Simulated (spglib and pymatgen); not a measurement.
Space group P6₃/m (No. 176); a = b = 12.946 Å, c = 3.996 Å, α = β = 90.00°, γ = 120.00°

```json
[
 {"atom": "Pr", "site": "6h", "symmetry": "m..", "x": "0.3954", "y": "0.1144", "z": "0.2500"},
 {"atom": "Nb", "site": "2c", "symmetry": "-6..", "x": "0.3333", "y": "0.6667", "z": "0.2500"},
 {"atom": "Cl", "site": "6h", "symmetry": "m..", "x": "0.6281", "y": "0.0699", "z": "0.2500"},
 {"atom": "Cl", "site": "6h", "symmetry": "m..", "x": "0.1040", "y": "0.2482", "z": "0.2500"},
 {"atom": "O", "site": "6h", "symmetry": "m..", "x": "0.3075", "y": "0.5074", "z": "0.2500"},
 {"atom": "O", "site": "2d", "symmetry": "-6..", "x": "0.6667", "y": "0.3333", "z": "0.2500"}
]
```

Task: Expand the sites to the full conventional cell.

Result: 28 atoms, in fractional coordinates:

```
atom       x       y       z
----  ------  ------  ------
Pr    0.1144  0.7190  0.7500
Pr    0.2810  0.3954  0.7500
Pr    0.3954  0.1144  0.2500
Pr    0.6046  0.8856  0.7500
Pr    0.7190  0.6046  0.2500
Pr    0.8856  0.2810  0.2500
Nb    0.3333  0.6667  0.2500
Nb    0.6667  0.3333  0.7500
Cl    0.0699  0.4418  0.7500
Cl    0.3719  0.9301  0.7500
Cl    0.4418  0.3719  0.2500
Cl    0.5582  0.6281  0.7500
Cl    0.6281  0.0699  0.2500
Cl    0.9301  0.5582  0.2500
Cl    0.1040  0.2482  0.2500
Cl    0.1442  0.8960  0.2500
Cl    0.2482  0.1442  0.7500
Cl    0.7518  0.8558  0.2500
Cl    0.8558  0.1040  0.7500
Cl    0.8960  0.7518  0.7500
O     0.1999  0.6925  0.2500
O     0.3075  0.5074  0.2500
O     0.4926  0.8001  0.2500
O     0.5074  0.1999  0.7500
O     0.6925  0.4926  0.7500
O     0.8001  0.3075  0.7500
O     0.3333  0.6667  0.7500
O     0.6667  0.3333  0.2500
```

Coordinates from mp-560873 of the Materials Project (computed, not measured). Worked out with spglib and pymatgen to 0.01 Å.
